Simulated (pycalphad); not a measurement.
CALPHAD calculation (pycalphad, COST 507 light-alloy database (1999)), 1 atm. The database dates from 1999; later assessments differ in places, in temperatures and in the compounds included. Amounts are mole fractions of atoms.

Problem. Give the equilibrium state of Al-7.541Sn (wt.%) at 660 K.

Solution. 
```
T = 660.00 K, P = 101325 Pa, N = 1 mol of atoms
G = -23200 J/mol, H = 9867 J/mol, S = 50.10 J/(mol K)  (SER reference)
chemical potentials (J/mol): Al -22869, Sn -41078
phase             fraction      x(Al)      x(Sn)
FCC_A1              0.9802     0.9996    0.00045
LIQUID              0.0198     0.1039     0.8961
```

Problem. Give the equilibrium state of Al-7.541Sn (wt.%) at 420 K.

Solution. fcc, fraction 0.982, with <0.01 Sn wt.%; bct (Sn), fraction 0.018, with 99.93 Sn wt.%.

FCC_A1 is fcc.
